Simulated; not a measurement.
## 1T-HfSeTe monolayer in a perpendicular field

What dipole does a perpendicular field induce in the 1T-HfSeTe monolayer? A positive field points along +c.

Program: an electronic-structure code. Level of theory: plane-wave DFT, PBE-D3(BJ), built-in PAW (set soft_1); PAW set soft_1. Results are calculated unless marked as measured.

## Step 1: Starting point

The cell holds 3 atoms: 1 Te, 1 Hf and 1 Se. Its edges and angles: a = 3.865 Å, b = 3.865 Å, c = 38.351 Å, α = 90.0°, β = 90.0°, γ = 120.0°. Vacuum lies along c.

## Step 2: Relaxing the slab

The starting cell is a guess, so the in-plane lattice and the atoms are relaxed first, with the slab cut off from its images along the normal.

The input, input.yaml:

```yaml
crystal:
  lattice:
    - [3.865, 0.0, 0.0]
    - [-1.9325, 3.3471881856, 0.0]
    - [0.0, 0.0, 38.3505786945]
  atoms:
    - { symbol: Te, position: [0.6666666667, 0.3333333333, 0.4524051681] }
    - { symbol: Hf, position: [0.0, 0.0, 0.5037092379] }
    - { symbol: Se, position: [0.3333333333, 0.6666666667, 0.5475948319] }
  periodic: [true, true, false]
kpoints:
  mp_grid: { grid: [12, 12, 1] }
hamiltonian:
  xc: pbe
  dispersion: d3bj
  pseudopotentials: { kind: paw, paw: { folder: soft_1 } }
scf:
  occupations: { method: fermi_dirac, width: 0.05 }
  convergence: { dr2_threshold: 1.0e-09 }
relax:
  f_tol: 0.004
  max_steps: 90
  cell: {}
output:
  write_potential: true
  write_density: true
  volumetric_format: npy
```

Launch:

```
dft run input.yaml --threads 2 --pin off --max-ram 3072MiB --backend cpu --events-out ev --progress --plain --runs-dir out
```

Numbers of over 12 decimals in the logs are rounded to 6 here.

The log of the run:

```text
Warning: relax.cell: scf.convergence.dr2_threshold = 1e-9 eV is looser than the 1.60997498738e-10 eV advised for a relaxation that steers and ends on the stress (1e-10 eV for each atom of the cell: 3, times the square of relax.cell.stress_2d_tol = 0.05 N/m over 13.7 Å (the atoms' height at the walk's start and 5 Å past either face), 3.663e-2 GPa, over a crystal's default 0.05). What an SCF threshold leaves in a stress goes as its square root, and in the free energy as the threshold itself, and one threshold admits the most on a small cell: [figures from the program's tests cut] Set scf.convergence.dr2_threshold to 1.60997498738e-10 eV or tighter. [rest of the remark cut]
Engine: dft, aarch64-unknown-linux-gnu
Pseudopotentials: kind: paw
Pseudopotential: Te, paw, valence charge 16, recommended cutoff 420 eV (normal), soft_1/Te.paw
Pseudopotential: Hf, paw, valence charge 26, recommended cutoff 420 eV (normal), soft_1/Hf.paw
Pseudopotential: Se, paw, valence charge 16, recommended cutoff 420 eV (normal), soft_1/Se.paw
Functional definition: PBE
  parameter kappa = 0.804
  parameter beta = 0.066725
  exchange = pbe_x(kappa = kappa, mu = beta*pi^2/3)
  correlation = pbe_c(beta = beta)
Crystal: 3 atoms, lattice volume = 496.137 Å³
Basis set: ecut = 420 eV, 9765 PW (Γ), exchange–correlation on 54×54×540 points (8 copies of the dense FFT grid, shifted against one another)
Bands: 35, of which v1, the nominal top of the filled ones, is band 29 counted from 1 (28 counted from 0)
Symmetry: 6 space group operations
Space group: P3m1 (ITA 156), of the structure as read, at distance tolerance 7.9e-5 Å
k-points: 19 of 144 (time reversal used)
Non-local potential: Te, projectors of the file, l = 0: 2, l = 1: 2, l = 2: 2, l = 3: 1
Non-local potential: Hf, projectors of the file, l = 0: 3, l = 1: 2, l = 2: 2, l = 3: 3
Non-local potential: Se, projectors of the file, l = 0: 2, l = 1: 2, l = 2: 3, l = 3: 1
PAW form: soft (Blöchl's): semilocal exchange-correlation on the pseudo side does not see the compensation charge
PAW one-centre angular grid: Te, 590 points (default); XC on 64 Gauss nodes
PAW one-centre angular grid: Hf, 590 points (default); XC on 64 Gauss nodes
PAW one-centre angular grid: Se, 590 points (default); XC on 64 Gauss nodes
Initial density: superposition of atomic densities (neutral atoms: chi_scale 0, normalization atom)
Initial wavefunctions: pseudopotential atomic-orbital guess
Functional: x = pbe(κ = 0.804, μ = 0.219515), c = pbe(β = 0.066725)
SCF iter   1: F=—  HF=-28175.654957 eV  |F-HF|=—  |Δ(HF+E_count)|=         —  Δρ=1.52e-2  dr2=2.18e0  ethr=3.10e-3  ⟨swp⟩=14.1  Hψ=3859  notcnv=0  defer=2
preconditioner: auto → LDOS  [insulator: Δε(μ)=0.190 eV  Ē_g=11.321 eV  σ=0.050 eV  W_gap=0.72  n_scr=52 (ndim 8)  ℏωp=9.1 eV  f_vac=0.800  D(μ)=0.21/eV (n_scr^D=2)  ε∞_Penn≈1.7  β→1.0]
SCF iter   2: F=—  HF=-28176.611849 eV  |F-HF|=—  |Δ(HF+E_count)|=   9.57e-1  Δρ=2.37e-2  dr2=1.02e1  ethr=3.10e-3  ⟨swp⟩=4.7  Hψ=1726  notcnv=0  defer=21  recentre
SCF iter   3: F=—  HF=-28175.246672 eV  |F-HF|=—  |Δ(HF+E_count)|=    1.37e0  Δρ=7.09e-3  dr2=5.77e-1  ethr=3.10e-3  ⟨swp⟩=4.3  Hψ=1696  notcnv=0  defer=20
SCF iter   4: F=—  HF=-28175.159977 eV  |F-HF|=—  |Δ(HF+E_count)|=   8.67e-2  Δρ=1.60e-3  dr2=1.01e-1  ethr=9.95e-4  ⟨swp⟩=4.1  Hψ=1198  notcnv=0  defer=20
SCF iter   5: F=—  HF=-28175.147302 eV  |F-HF|=—  |Δ(HF+E_count)|=   1.27e-2  Δρ=6.63e-4  dr2=2.07e-3  ethr=1.74e-4  ⟨swp⟩=3.1  Hψ=1121  notcnv=0  defer=20
SCF iter   6: F=—  HF=-28175.148354 eV  |F-HF|=—  |Δ(HF+E_count)|=   1.05e-3  Δρ=3.26e-4  dr2=5.55e-4  ethr=3.57e-6  ⟨swp⟩=3.1  Hψ=1329  notcnv=0  defer=20
SCF iter   7: F=—  HF=-28175.148293 eV  |F-HF|=—  |Δ(HF+E_count)|=   6.11e-5  Δρ=7.17e-5  dr2=2.16e-5  ethr=9.57e-7  ⟨swp⟩=3.1  Hψ=1367  notcnv=0  defer=20
SCF iter   8: F=—  HF=-28175.148303 eV  |F-HF|=—  |Δ(HF+E_count)|=   9.88e-6  Δρ=3.55e-5  dr2=5.80e-6  ethr=3.73e-8  ⟨swp⟩=3.1  Hψ=1382  notcnv=0  defer=20
SCF iter   9: F=—  HF=-28175.148310 eV  |F-HF|=—  |Δ(HF+E_count)|=   7.33e-6  Δρ=9.41e-6  dr2=5.37e-7  ethr=9.99e-9  ⟨swp⟩=2.9  Hψ=1362  notcnv=0  defer=20
SCF iter  10: F=—  HF=-28175.148317 eV  |F-HF|=—  |Δ(HF+E_count)|=   7.02e-6  Δρ=2.20e-6  dr2=1.99e-8  ethr=9.26e-10  ⟨swp⟩=3.2  Hψ=1249  notcnv=0  defer=20
SCF iter  11: F=—  HF=-28175.148317 eV  |F-HF|=—  |Δ(HF+E_count)|=   1.04e-7  Δρ=5.35e-7  dr2=1.55e-9  ethr=3.43e-11  ⟨swp⟩=3.1  Hψ=1375  notcnv=0  defer=20
SCF iter  12: F=-28175.148317 eV  HF=-28175.148317 eV  |F-HF|=2.11e-9  |Δ(HF+E_count)|=   1.36e-8  Δρ=1.75e-7  dr2=2.83e-10  ethr=1.72e-12  ⟨swp⟩=12.0  Hψ=5117  notcnv=0
SCF 1 converged in 12 iterations: F = -28175.148317 eV  dr2 = 2.83e-10
  greatest PAW one-centre occupation: 1.000 electrons in one spin orbital (limit 2), on the Se atom at site 2 (counted from 0), in its partial waves of l = 2
relax step   1: F+E_penalty+E_count = -28175.14831744 eV  Δ(F+E_penalty+E_count) = +0.000e0 eV  max|allowed force component| = 1.672e0 eV/Å  Δτ_max = 0.0000 Å  P = -3.505 N/m  Ω = 496.137 Å³  fix = [c, alpha, beta]  reactions: c +0.000 N/m  (12 SCF iters, accepted)
Crystal: 3 atoms, lattice volume = 491.843 Å³
Basis set: ecut = 420 eV, 9585 PW (Γ), exchange–correlation on 54×54×540 points (8 copies of the dense FFT grid, shifted against one another)
Initial density: handed on by an earlier stage of this run
Initial wavefunctions: those handed on with the density
iter 1 solved again at ethr=4.79e-4 eV; its pass at ethr=3.10e-3 eV (dr2=2.78e-1 eV) is discarded
SCF iter   1: F=—  HF=-28175.442852 eV  |F-HF|=—  |Δ(HF+E_count)|=         —  Δρ=3.98e-3  dr2=2.77e-1  ethr=4.79e-4  ⟨swp⟩=2.3  Hψ=4456  notcnv=0
preconditioner: auto → LDOS  [insulator: Δε(μ)=0.195 eV  Ē_g=11.868 eV  σ=0.050 eV  W_gap=0.66  n_scr=40 (ndim 8)  ℏωp=9.2 eV  f_vac=0.815  D(μ)=0.57/eV (n_scr^D=4)  ε∞_Penn≈1.6  β→1.0]
SCF iter   2: F=—  HF=-28175.473343 eV  |F-HF|=—  |Δ(HF+E_count)|=   3.05e-2  Δρ=4.10e-3  dr2=4.38e-1  ethr=4.78e-4  ⟨swp⟩=5.7  Hψ=1526  notcnv=0  defer=4
SCF iter   3: F=—  HF=-28175.396713 eV  |F-HF|=—  |Δ(HF+E_count)|=   7.66e-2  Δρ=7.90e-4  dr2=2.03e-2  ethr=4.78e-4  ⟨swp⟩=4.2  Hψ=1198  notcnv=0  defer=10
SCF iter   4: F=—  HF=-28175.394418 eV  |F-HF|=—  |Δ(HF+E_count)|=   2.29e-3  Δρ=3.22e-4  dr2=1.77e-3  ethr=3.50e-5  ⟨swp⟩=3.1  Hψ=1190  notcnv=0  defer=14
SCF iter   5: F=—  HF=-28175.394598 eV  |F-HF|=—  |Δ(HF+E_count)|=   1.80e-4  Δρ=1.15e-4  dr2=1.07e-4  ethr=3.06e-6  ⟨swp⟩=3.1  Hψ=1240  notcnv=0  defer=14
[...]
Crystal: 3 atoms, lattice volume = 488.884 Å³
Basis set: ecut = 420 eV, 9525 PW (Γ), exchange–correlation on 54×54×540 points (8 copies of the dense FFT grid, shifted against one another)
iter 1 solved again at ethr=1.11e-5 eV; its pass at ethr=3.10e-3 eV (dr2=6.46e-3 eV) is discarded
SCF iter   1: F=—  HF=-28175.402634 eV  |F-HF|=—  |Δ(HF+E_count)|=         —  Δρ=5.61e-4  dr2=6.05e-3  ethr=1.11e-5  ⟨swp⟩=3.1  Hψ=3854  notcnv=0
preconditioner: auto → LDOS  [insulator: Δε(μ)=0.146 eV  Ē_g=11.823 eV  σ=0.050 eV  W_gap=0.55  n_scr=40 (ndim 8)  ℏωp=9.2 eV  f_vac=0.812  D(μ)=0.65/eV (n_scr^D=4)  ε∞_Penn≈1.6  β→1.0]
SCF iter   2: F=—  HF=-28175.402614 eV  |F-HF|=—  |Δ(HF+E_count)|=   1.98e-5  Δρ=4.22e-4  dr2=6.61e-3  ethr=1.04e-5  ⟨swp⟩=2.8  Hψ=954  notcnv=0
SCF iter   3: F=—  HF=-28175.401877 eV  |F-HF|=—  |Δ(HF+E_count)|=   7.37e-4  Δρ=7.89e-5  dr2=1.58e-4  ethr=1.04e-5  ⟨swp⟩=2.9  Hψ=1037  notcnv=0
SCF iter   4: F=—  HF=-28175.401883 eV  |F-HF|=—  |Δ(HF+E_count)|=   5.96e-6  Δρ=3.83e-5  dr2=4.49e-5  ethr=2.73e-7  ⟨swp⟩=3.2  Hψ=1141  notcnv=0
SCF iter   5: F=—  HF=-28175.401870 eV  |F-HF|=—  |Δ(HF+E_count)|=   1.28e-5  Δρ=1.32e-5  dr2=2.05e-6  ethr=7.74e-8  ⟨swp⟩=2.3  Hψ=832  notcnv=0
SCF iter   6: F=—  HF=-28175.401879 eV  |F-HF|=—  |Δ(HF+E_count)|=   8.34e-6  Δρ=6.40e-6  dr2=9.16e-8  ethr=3.54e-9  ⟨swp⟩=2.6  Hψ=1186  notcnv=0
SCF iter   7: F=—  HF=-28175.401879 eV  |F-HF|=—  |Δ(HF+E_count)|=   6.00e-7  Δρ=2.05e-6  dr2=2.53e-8  ethr=1.58e-10  ⟨swp⟩=3.1  Hψ=1426  notcnv=0
SCF iter   8: F=—  HF=-28175.401879 eV  |F-HF|=—  |Δ(HF+E_count)|=   6.59e-8  Δρ=6.40e-7  dr2=1.64e-9  ethr=4.36e-11  ⟨swp⟩=3.0  Hψ=1441  notcnv=0
SCF iter   9: F=-28175.401879 eV  HF=-28175.401879 eV  |F-HF|=3.33e-9  |Δ(HF+E_count)|=   6.85e-9  Δρ=2.35e-7  dr2=2.08e-10  ethr=1.72e-12  ⟨swp⟩=11.5  Hψ=4982  notcnv=0
SCF 3 converged in 9 iterations: F = -28175.401879 eV  dr2 = 2.08e-10
relax step   3: F+E_penalty+E_count = -28175.40187924 eV  Δ(F+E_penalty+E_count) = -7.241e-3 eV  max|allowed force component| = 4.105e-2 eV/Å  Δτ_max = 0.0308 Å  P = -0.287 N/m  Ω = 488.884 Å³  energy of the carried Pulay correction = +1.886e-4 eV  fix = [c, alpha, beta]  reactions: c -0.000 N/m  (9 SCF iters, accepted)
[...]
relax step   4: F+E_penalty+E_count = -28175.40272153 eV  Δ(F+E_penalty+E_count) = -8.423e-4 eV  max|allowed force component| = 1.074e-2 eV/Å  Δτ_max = 0.0049 Å  P = -0.096 N/m  Ω = 486.274 Å³  energy of the carried Pulay correction = +2.571e-4 eV  fix = [c, alpha, beta]  reactions: c -0.000 N/m  (7 SCF iters, accepted)
[...]
relax step   5: F+E_penalty+E_count = -28175.40283424 eV  Δ(F+E_penalty+E_count) = -1.127e-4 eV  max|allowed force component| = 3.646e-3 eV/Å  Δτ_max = 0.0013 Å  P = -0.003 N/m  Ω = 485.131 Å³  energy of the carried Pulay correction = +2.872e-4 eV  fix = [c, alpha, beta]  reactions: c -0.000 N/m  (7 SCF iters, accepted)
Initial wavefunctions: pseudopotential atomic-orbital guess (no wavefunctions were taken with the density)
iter 1 solved again at ethr=1.24e-6 eV; its pass at ethr=3.10e-3 eV (dr2=7.19e-4 eV) is discarded
SCF iter   1: F=—  HF=-28175.402484 eV  |F-HF|=—  |Δ(HF+E_count)|=         —  Δρ=9.77e-6  dr2=1.26e-7  ethr=1.24e-6  ⟨swp⟩=5.2  Hψ=6593  notcnv=0
eigensolver tolerance schedule: the retry pair's looser diagonalisation over-reported the residual by 5710.31 of it (diagonalisation noise at an unbounded share of the residual, at the tolerance the schedule requests for it); recorded, not acted on — ethr = c·dr2/N_el stays at c = 1.0e-1
preconditioner: auto → LDOS  [metal: Δε(μ)=0.111 eV  Ē_g=11.832 eV  σ=0.050 eV  W_gap=0.46  n_scr=40 (ndim 8)  ℏωp=9.2 eV  f_vac=0.812  D(μ)=0.75/eV (n_scr^D=6)  β→1.0]
SCF iter   2: F=—  HF=-28175.402494 eV  |F-HF|=—  |Δ(HF+E_count)|=   1.07e-5  Δρ=9.51e-6  dr2=3.71e-7  ethr=2.17e-10  ⟨swp⟩=5.6  Hψ=2390  notcnv=0
SCF iter   3: F=—  HF=-28175.402494 eV  |F-HF|=—  |Δ(HF+E_count)|=   5.27e-7  Δρ=2.94e-6  dr2=4.14e-8  ethr=2.17e-10  ⟨swp⟩=3.5  Hψ=1517  notcnv=0
SCF iter   4: F=—  HF=-28175.402494 eV  |F-HF|=—  |Δ(HF+E_count)|=   7.75e-9  Δρ=5.88e-7  dr2=5.91e-9  ethr=7.15e-11  ⟨swp⟩=3.0  Hψ=1508  notcnv=0
SCF iter   5: F=-28175.402494 eV  HF=-28175.402494 eV  |F-HF|=1.93e-9  |Δ(HF+E_count)|=  6.69e-10  Δρ=1.94e-7  dr2=5.57e-10  ethr=1.72e-12  ⟨swp⟩=14.1  Hψ=6280  notcnv=0
SCF 6 converged in 5 iterations: F = -28175.402494 eV  dr2 = 5.57e-10
relax step   6: F+E_penalty+E_count = -28175.40249392 eV  Δ(F+E_penalty+E_count) = +3.403e-4 eV  max|allowed force component| = 3.616e-3 eV/Å  Δτ_max = 0.0000 Å  P = -0.000 N/m  Ω = 485.131 Å³  fix = [c, alpha, beta]  reactions: c -0.000 N/m  stress off target by 2.29e-4 N/m on what of the cell is left free  SCF on the basis re-selected at this cell (its energy is not comparable with the rows above)  (5 SCF iters)
basis re-selected at this cell: Δ(F+E_penalty+E_count) = +3.403e-4 eV, ΔP = +0.003 N/m vs the last step (what re-selecting the basis moved, of the pressure what is left beyond the Pulay correction that the steps carried, after the strain that the cell walked since its last selection, with what the two solves' SCF thresholds leave and, on support functions, any second-order correction that the steps lacked; it is no m [...]
SCF converged after 5 iterations
Free energy (F): -28175.402494 eV
Harris-Foulkes:  -28175.402494 eV  (|F-HF|=1.93e-9)
Internal energy: -28175.396513 eV  (E = F + TS)
E sigma→0 (E₀):  -28175.399504 eV
Entropy (-TS):   -0.005981 eV (-1.994 meV/atom)
Fermi energy:    -4.758934 eV
--- Per-component energies (eV) ---
  E_band       = -1694.269153
  E_kinetic    = 688.548958
  E_local      = -204981.419061  (includes V_loc(G=0)·N_el)
  E_nonlocal   = -228.033944
  E_hartree    = 101958.291046
  E_xc         = -473.238735
  E_vxc        = -445.992603  (∫ρ·V_xc dr)
  E_paw        = -14499.290863  (= ΣΔE_a)
  E_vpaw       = -643.950695  (= ΣTr[D̂ρ^β])
  E_aug_tail   = -0.000199  (compensation charges beyond the density's cutoff)
  E_ewald      = 89360.583436
  E_disp       = -0.837151  (pairwise vdW)
  E_smearing   = -0.005981  (= −TS)
  E_closure    = 0.000000  (closes the sum)
  Σ components = -28175.402494   (vs F -28175.402494, Δ=0.00e0)
--- Forces (eV/Å), atoms counted from 1 ---
  atom   1  Te     0.00000000    -0.00000000    -0.00256001
  atom   2  Hf    -0.00000000    -0.00000000     0.00361714
  atom   3  Se     0.00000000    -0.00000000    -0.00105346
  max |Σ_I F_I| component: 3.67e-6 eV/Å
--- 2D stress c σ (N/m, compression-positive) ---
       -0.000229      -0.000000      -0.000000
       -0.000000      -0.000229       0.000000
       -0.000000       0.000000      -0.000000
  P = ½ c Tr σ = -0.0002 N/m
--- Band table (eV; the first three rows and the last of 19) ---
  k-point 0: bands = [... 25 lower, -7.5678, -6.5546, -4.5062, -4.5062, -3.8076, -3.8076, -3.5117, -1.2923, ... 2 higher]
  k-point 1: bands = [... 25 lower, -7.5484, -6.3658, -5.2652, -4.8500, -3.7831, -3.4459, -3.2191, -1.1598, ... 2 higher]
  k-point 2: bands = [... 25 lower, -7.5100, -6.5377, -6.0543, -5.3068, -3.9996, -2.9571, -2.8790, -1.4464, ... 2 higher]
  k-point 18: bands = [... 25 lower, -8.6024, -7.5095, -7.4217, -7.0976, -3.0804, -2.7121, -2.6144, -0.8449, ... 2 higher]
  the weakly bound empty levels are not read free of the cell's end (no_gap_told)
--- Relaxed structure (5 steps of the walk, 5 accepted, 1 SCFs on fresh bases) ---
  F+E_penalty+E_count = -28175.40249392 eV   max|allowed force component| = 3.616e-3 eV/Å   (the final SCF, on the basis selected at the relaxed cell)
  cell:  # Å, volume = 485.1315 Å³
    - [3.821892, 0.0, 0]
    - [-1.910946, 3.309856, 0]
    - [0, 0, 38.3505786945]
  atoms:
    - { symbol: Te, position: [0.666667, 0.333333, 0.455723] }
    - { symbol: Hf, position: [0, 0, 0.504511] }
    - { symbol: Se, position: [0.333333, 0.666667, 0.543475] }
```

Elapsed: 1.8 min, on 2 threads of Arm Neoverse V1, shared host; peak memory 0.81 GiB.

Step by step:

```tsv
step	energy less that of the first step (eV)	largest force component (eV/Å)	volume (Å³)
1	0.0000	1.6723	496.14
2	-0.2463	0.3017	491.84
3	-0.2536	0.0411	488.88
4	-0.2544	0.0107	486.27
5	-0.2545	0.0036	485.13
6*	-0.2542	0.0036	485.13
```

Relaxation steps marked * repeat the geometry before them on a plane-wave basis chosen anew for their cell, so energy and pressure can jump there.

The run keeps the 6 symmetry operations that it works with, so distortions that break them were not tested.

```tsv
cell as run	before	after	change
a (Å)	3.865	3.822	-1.1 %
b (Å)	3.865	3.822	-1.1 %
```

The atoms that moved most (Å, along periodic axes as changes of fractional coordinates times the final cell, across vacuum about the mean position):

```tsv
atom	dx	dy	dz	length
Se3	0.000	0.000	-0.158	0.158
Te1	0.000	0.000	0.127	0.127
Hf2	0.000	0.000	0.031	0.031
```

The relaxed structure:

```
Te Hf Se
1.0
     3.82189    0.00000    0.00000
    -1.91095    3.30986    0.00000
     0.00000    0.00000   38.35058
Te Hf Se
1 1 1
Cartesian
  1.9109 1.1033 17.4772
  0.0000 0.0000 19.3483
  0.0000 2.2066 20.8426
```

Numbers from this step:

| Item | Value |
| --- | --- |
| energy at zero smearing | -28175.3995 eV |

The lattice constant a goes from 3.865 to 3.822 Å.

(Part 1 of 2 ends here.)

[Logs are printed without paths, hosts, clocks, repeated set-up lines and the standing remarks that a program may print on its own settings, such as how far it seeks lower states.]

[Hosts, paths, dates, database ids (printed as entryN), source tags and the programs' standing remarks are cut or masked in the printed files.]

[Maps of the electrostatic potential energy from the program leave out the sawtooth potential of an applied field or a dipole correction, so their vacuum need not be flat; planar profiles and work functions include it.]
